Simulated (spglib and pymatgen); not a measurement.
Space group Fm-3m (No. 225); a = b = c = 13.653 Å, α = β = γ = 90.00°

| atom | site | symmetry | x | y | z |
|---|---|---|---|---|---|
| Na | 24e | 4m.m | 0.0000 | 0.0000 | 0.2110 |
| Cd | 32f | .3m | 0.3809 | 0.3809 | 0.3809 |
| Cd | 32f | .3m | 0.1633 | 0.1633 | 0.1633 |
| Au | 4b | m-3m | 0.5000 | 0.5000 | 0.5000 |
| Au | 24d | m.mm | 0.0000 | 0.2500 | 0.2500 |

Primitive lattice vectors (Å):
```
0.0000  6.8263  6.8263
6.8263  0.0000  6.8263
6.8263  6.8263  0.0000
```

### Question
Give the reciprocal lattice vectors (with 2π) and the volume of the Brillouin zone.

### Answer
rows in 1/Å:
```
-0.4602   0.4602   0.4602
 0.4602  -0.4602   0.4602
 0.4602   0.4602  -0.4602
```

Zone volume 0.3899 Å⁻³.

### Question
Reduce the Γ-centred 4×4×4 Monkhorst–Pack mesh by symmetry and time reversal: how many points are left?

### Answer
8 of 64.

Coordinates from mp-982883 of the Materials Project (computed, not measured). Analysis: spglib and pymatgen, 0.01 Å.
